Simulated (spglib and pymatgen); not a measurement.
# Dy₂MgSe₄ in Fd-3m

Space group Fd-3m, origin choice 1 (No. 227); a = 11.618 Å, b = 11.618 Å, c = 11.618 Å, α = 90.00°, β = 90.00°, γ = 90.00°

```json
[
 {"atom": "Dy", "site": "16c", "symmetry": ".-3m", "x": "0.1250", "y": "0.1250", "z": "0.1250"},
 {"atom": "Mg", "site": "8b", "symmetry": "-43m", "x": "0.5000", "y": "0.5000", "z": "0.5000"},
 {"atom": "Se", "site": "32e", "symmetry": ".3m", "x": "0.3705", "y": "0.3705", "z": "0.3705"}
]
```

Question: Describe the stacking of atomic layers parallel to (001) and the surface mesh of an ideal cut.

Answer: Surface mesh 8.215 Å × 8.215 Å, angle 90.0°, area 67.49 Å². The stacking repeats (up to a lateral shift) every 5.809 Å. Layers (atoms within 0.1 Å grouped), per mesh:

| layer | height (Å) | atoms | formal charge | gap to next (Å) |
|---|---|---|---|---|
| 1 | 0.00 | Mg | +2 | 1.45 |
| 2 | 1.45 | Se4 Dy2 | -2 | 1.45 |
| 3 | 2.90 | Mg | +2 | 1.45 |
| 4 | 4.36 | Se4 Dy2 | -2 | 1.45 |

With formal charges Dy +3, Mg +2, Se -2: every repeat unit of whole layers carries a dipole, Tasker type III (polar); the ideal cut needs charge compensation.

Coordinates from mp-1232083 of the Materials Project (computed, not measured). Worked out with spglib and pymatgen to 0.01 Å.
